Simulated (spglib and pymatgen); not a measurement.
Space group Pnma (No. 62); a = 7.489 Å, b = 4.563 Å, c = 7.782 Å, α = 90.00°, β = 90.00°, γ = 90.00°

```tsv
atom	site	symmetry	x	y	z
Nd	4c	.m.	0.0099	0.2500	0.1947
Al	4c	.m.	0.1718	0.2500	0.5798
Au	4c	.m.	0.2026	0.7500	0.4070
```

**Question.** Decompose the zone-centre vibrations into irreducible representations and say which are IR or Raman active.

**Answer.** Point group mmm, 12 atoms in the primitive cell, 36 modes. Γ = 6Ag + 3B1g + 6B2g + 3B3g + 3Au + 6B1u + 3B2u + 6B3u. Acoustic: B1u + B2u + B3u. IR active: 5B1u + 2B2u + 5B3u. Raman active: 6Ag + 3B1g + 6B2g + 3B3g. Silent: 3Au. (Labels as in phonopy's character tables, standard setting.)

**Question.** Can this crystal be polar, piezoelectric or chiral, and how many independent tensor components has it?

**Answer.** Point group: mmm
Centre of inversion: yes
Chiral (Sohncke) group: no
Spontaneous polarisation: forbidden
Dielectric tensor: 3 independent; non-zero ε11, ε22, ε33
Piezoelectric tensor: all zero
Elastic tensor: 9 independent; non-zero C11, C12, C13, C22, C23, C33, C44, C55, C66

(Cartesian frame: a along x, b in the xy plane; Voigt indices.)

The structure is the DFT-relaxed one (GGA, GGA+U or r2SCAN) of Materials Project entry mp-1101773. Worked out with spglib and pymatgen to 0.01 Å.
